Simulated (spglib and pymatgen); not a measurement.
CuI: a form to analyse

Space group Cmcm (No. 63); a = 7.466 Å, b = 7.422 Å, c = 4.307 Å, α = 90.00°, β = 90.00°, γ = 90.00°

```tsv
atom	site	symmetry	x	y	z
Cu	4c	m2m	0.0000	0.4204	0.2500
I	4c	m2m	0.0000	0.2300	0.7500
```

Q: Which lines does a powder of this crystal give with Fe Kα radiation (λ = 1.93735 Å)?

A: Simulated powder pattern, Fe Kα, λ = 1.93735 Å (kinematic, ideal powder, no thermal factors, no anomalous dispersion; the 30 strongest lines at most, above 1 %, up to 2θ = 90°):

```json
[
 {"2θ (°)": "21.21", "I/Imax (%)": "25", "hkl": "(110)"},
 {"2θ (°)": "30.08", "I/Imax (%)": "100", "hkl": "(200)"},
 {"2θ (°)": "30.26", "I/Imax (%)": "18", "hkl": "(020)"},
 {"2θ (°)": "33.79", "I/Imax (%)": "65", "hkl": "(111)"},
 {"2θ (°)": "40.31", "I/Imax (%)": "20", "hkl": "(021)"},
 {"2θ (°)": "43.19", "I/Imax (%)": "14", "hkl": "(220)"},
 {"2θ (°)": "48.47", "I/Imax (%)": "3.0", "hkl": "(310)"},
 {"2θ (°)": "48.72", "I/Imax (%)": "3.7", "hkl": "(130)"},
 {"2θ (°)": "51.10", "I/Imax (%)": "20", "hkl": "(221)"},
 {"2θ (°)": "53.46", "I/Imax (%)": "21", "hkl": "(002)"},
 {"2θ (°)": "55.82", "I/Imax (%)": "16", "hkl": "(311)"},
 {"2θ (°)": "56.04", "I/Imax (%)": "66", "hkl": "(131)"},
 {"2θ (°)": "58.16", "I/Imax (%)": "3.4", "hkl": "(112)"},
 {"2θ (°)": "62.52", "I/Imax (%)": "13", "hkl": "(400)"},
 {"2θ (°)": "62.57", "I/Imax (%)": "26", "hkl": "(202)"},
 {"2θ (°)": "62.67", "I/Imax (%)": "4.9", "hkl": "(022)"},
 {"2θ (°)": "62.94", "I/Imax (%)": "2.2", "hkl": "(040)"},
 {"2θ (°)": "71.03", "I/Imax (%)": "3.5", "hkl": "(420)"},
 {"2θ (°)": "71.07", "I/Imax (%)": "6.9", "hkl": "(222)"},
 {"2θ (°)": "71.32", "I/Imax (%)": "3.2", "hkl": "(240)"},
 {"2θ (°)": "73.19", "I/Imax (%)": "30", "hkl": "(331)"},
 {"2θ (°)": "75.03", "I/Imax (%)": "1.6", "hkl": "(312)"},
 {"2θ (°)": "75.22", "I/Imax (%)": "2.2", "hkl": "(132)"},
 {"2θ (°)": "77.06", "I/Imax (%)": "6.1", "hkl": "(421)"},
 {"2θ (°)": "83.41", "I/Imax (%)": "5.3", "hkl": "(150)"},
 {"2θ (°)": "86.75", "I/Imax (%)": "11", "hkl": "(402)"},
 {"2θ (°)": "87.12", "I/Imax (%)": "2.0", "hkl": "(042)"},
 {"2θ (°)": "88.67", "I/Imax (%)": "5.0", "hkl": "(511)"},
 {"2θ (°)": "88.75", "I/Imax (%)": "5.0", "hkl": "(113)"},
 {"2θ (°)": "89.23", "I/Imax (%)": "2.2", "hkl": "(151)"}
]
```

Coordinates from mp-1007922 of the Materials Project (computed, not measured). Worked out with spglib and pymatgen to 0.01 Å.
